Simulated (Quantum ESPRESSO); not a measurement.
Field gradients of Cs2NaGaBr6 from the PAW reconstruction of the field gradient on a scalar-relativistic PBE ground state (a modified build of Quantum ESPRESSO, JTH datasets), 30 Ha, k-mesh 4×4×4 through Γ:

```
Cs2GaNaBr6
1.0
    0.00000     5.57528     5.57528
    5.57528     0.00000     5.57528
    5.57528     5.57528     0.00000
Cs Na Ga Br
2 1 1 6
Cartesian
  8.36291   8.36291   8.36291
  2.78764   2.78764   2.78764
  5.57528   5.57528   5.57528
  0.00000   0.00000   0.00000
  2.58648   5.57528   5.57528
  8.56407   5.57528   5.57528
  5.57528   2.58648   5.57528
  5.57528   8.56407   5.57528
  5.57528   5.57528   2.58648
  5.57528   5.57528   8.56407
```
The geometry is a computed Materials Project entry, not a measured one. It is Cs2NaGaBr6 in Fm-3m; whether this form has been observed was not checked. Stability against distortions was not tested.

Vzz is the sum of three terms, each taken along its main axis: the smooth valence density, the ions (nucleus and frozen core) with the augmentation charges of all other spheres, and the all-electron minus smooth density in the atom's own sphere. The split hangs on the datasets.  Cores are frozen. Against all-electron runs on small test molecules, this scheme's |Vzz| missed by −5 % on Br.

| site | smooth valence density | ions and other spheres | own sphere | Vzz (a.u.) |
|---|---|---|---|---|
| Br (atoms 5, 6, 7, 8, 9, 10) | -0.043 | 0.124 | [?] | [?] |

### Question
Fill in the missing entries.

### Answer

- Br (atoms 5, 6, 7, 8, 9, 10), own sphere: 3.140
- Br (atoms 5, 6, 7, 8, 9, 10), Vzz (a.u.): 3.221
